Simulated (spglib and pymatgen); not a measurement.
Space group I4/mcm (No. 140); a = 9.358 Å, b = 9.358 Å, c = 4.699 Å, α = 90.00°, β = 90.00°, γ = 90.00°

| atom | site | symmetry | x | y | z |
|---|---|---|---|---|---|
| V | 16k | m.. | 0.0744 | 0.2247 | 0.0000 |
| V | 4b | -42m | 0.0000 | 0.5000 | 0.2500 |
| Si | 8h | m.2m | 0.3339 | 0.1661 | 0.0000 |
| Si | 4a | 422 | 0.0000 | 0.0000 | 0.2500 |

All V atoms are moved by 0.15 Å along [001], the rest is kept.

Task: Which space group has the crystal after this change?

Result: Tetragonal, point group 4mm (order 8, from 16), Pearson symbol tI32. Geometry alone; nothing is said of energy. Sites in one of the equivalent settings:

Space group I4cm (No. 108); a = 9.358 Å, b = 9.358 Å, c = 4.699 Å, α = 90.00°, β = 90.00°, γ = 90.00°

```json
[
 {"atom": "V", "site": "16d", "symmetry": "1", "x": "0.0744", "y": "0.2247", "z": "0.0319"},
 {"atom": "V", "site": "4b", "symmetry": "2.mm", "x": "0.0000", "y": "0.5000", "z": "0.2819"},
 {"atom": "Si", "site": "8c", "symmetry": "..m", "x": "0.3339", "y": "0.1661", "z": "0.0000"},
 {"atom": "Si", "site": "4a", "symmetry": "4..", "x": "0.0000", "y": "0.0000", "z": "0.2500"}
]
```

Structure: Materials Project mp-568671, relaxed with DFT. By spglib and pymatgen, symprec 0.01 Å.
